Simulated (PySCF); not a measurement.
CH5AlAsFO, SMILES C[O][Al]([F])[AsH2].

Geometry optimised at B3LYP-D3(BJ)/def2-SVP. The structure was generated by enumeration; whether it is a known compound was not checked. One conformer was computed; it need not be the lowest.

All values below come from IEF-PCM-B3LYP/def2-SVP (PySCF 2.14.0).

The values are the electrostatic part of the solvation free energy, E(continuum) − E(gas) at the gas-phase geometry, in a cavity of scaled van der Waals radii (PySCF's table); cavitation and dispersion terms are not included. A continuum can't describe solvent molecules that bind to the metal. In vacuum the orbital gap is 6.67 eV. The dipole moment in vacuum is 1.24 D.

```tsv
solvent	ε	ΔG(elec) (kcal/mol)	dipole (D)	gap (eV)
water	78.36	-5.7	1.44	6.76
toluene	2.37	(withheld)	(withheld)	(withheld)
chloroform	4.71	-4.1	1.38	6.72
```

Problem. What belongs in the gaps? (An estimate is asked for; the answer gives what the named calculation found.)

Solution. 
- toluene, ΔG(elec) (kcal/mol): -2.7
- toluene, dipole (D): 1.33
- toluene, gap (eV): 6.70
